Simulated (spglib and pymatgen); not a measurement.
```cif
data_Al4Ho4O12
_chemical_formula_sum 'Ho4 Al4 O12'
_space_group_name_H-M_alt 'Pnma'
_space_group_IT_number 62
_space_group_name_Hall '-P 2ac 2n'
_cell_length_a 5.31355
_cell_length_b 7.35118
_cell_length_c 5.14522
_cell_angle_alpha 90.000
_cell_angle_beta 90.000
_cell_angle_gamma 90.000
loop_
_atom_site_label
_atom_site_type_symbol
_atom_site_symmetry_multiplicity
_atom_site_Wyckoff_symbol
_atom_site_fract_x
_atom_site_fract_y
_atom_site_fract_z
_atom_site_occupancy
Ho1 Ho 4 c 0.05543 0.25000 0.98671 1
Al1 Al 4 b 0.00000 0.00000 0.50000 1
O1 O 8 d 0.20512 0.54620 0.20450 1
O2 O 4 c 0.47644 0.25000 0.08777 1
```

How many optical modes are there at Γ, of which symmetry, and which show in IR and Raman spectra?

Point group mmm, 20 atoms in the primitive cell, 60 modes. Γ = 7Ag + 5B1g + 7B2g + 5B3g + 8Au + 10B1u + 8B2u + 10B3u. Acoustic: B1u + B2u + B3u. IR active: 9B1u + 7B2u + 9B3u. Raman active: 7Ag + 5B1g + 7B2g + 5B3g. Silent: 8Au. (Labels as in phonopy's character tables, standard setting.)

State what symmetry allows for the dielectric, piezoelectric and elastic tensors.


- Point group = mmm
- Centre of inversion = yes
- Chiral (Sohncke) group = no
- Spontaneous polarisation = forbidden
- Dielectric tensor = 3 independent; non-zero ε11, ε22, ε33
- Piezoelectric tensor = all zero
- Elastic tensor = 9 independent; non-zero C11, C12, C13, C22, C23, C33, C44, C55, C66

(Cartesian frame: a along x, b in the xy plane; Voigt indices.)

Structure: Materials Project mp-4891, relaxed with DFT. Worked out with spglib and pymatgen to 0.01 Å.
